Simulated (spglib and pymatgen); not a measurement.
```cif
data_Ga8Ti4Y2
_chemical_formula_sum 'Y2 Ti4 Ga8'
_space_group_name_H-M_alt 'I4/mmm'
_space_group_IT_number 139
_space_group_name_Hall '-I 4 2'
_cell_length_a 6.72732
_cell_length_b 6.72732
_cell_length_c 5.43364
_cell_angle_alpha 90.000
_cell_angle_beta 90.000
_cell_angle_gamma 90.000
loop_
_atom_site_label
_atom_site_type_symbol
_atom_site_symmetry_multiplicity
_atom_site_Wyckoff_symbol
_atom_site_fract_x
_atom_site_fract_y
_atom_site_fract_z
_atom_site_occupancy
Y1 Y 2 a 0.00000 0.00000 0.00000 1
Ti1 Ti 4 d 0.00000 0.50000 0.25000 1
Ga1 Ga 8 h 0.30349 0.30349 0.00000 1
```

Task: Describe the stacking of atomic layers parallel to (100) and the surface mesh of an ideal cut.

Result: Surface mesh 5.434 Å × 6.727 Å, angle 90.0°, area 36.55 Å². The stacking repeats (up to a lateral shift) every 3.364 Å. Layers (atoms within 0.1 Å grouped), per mesh:

```csv
layer,height (Å),atoms,gap to next (Å)
1,0.00,Ga2,0.72
2,0.72,Ga2,1.32
3,2.04,Ti2 Y,1.32
```

Coordinates from mp-11445 of the Materials Project (computed, not measured). By spglib and pymatgen, symprec 0.01 Å.
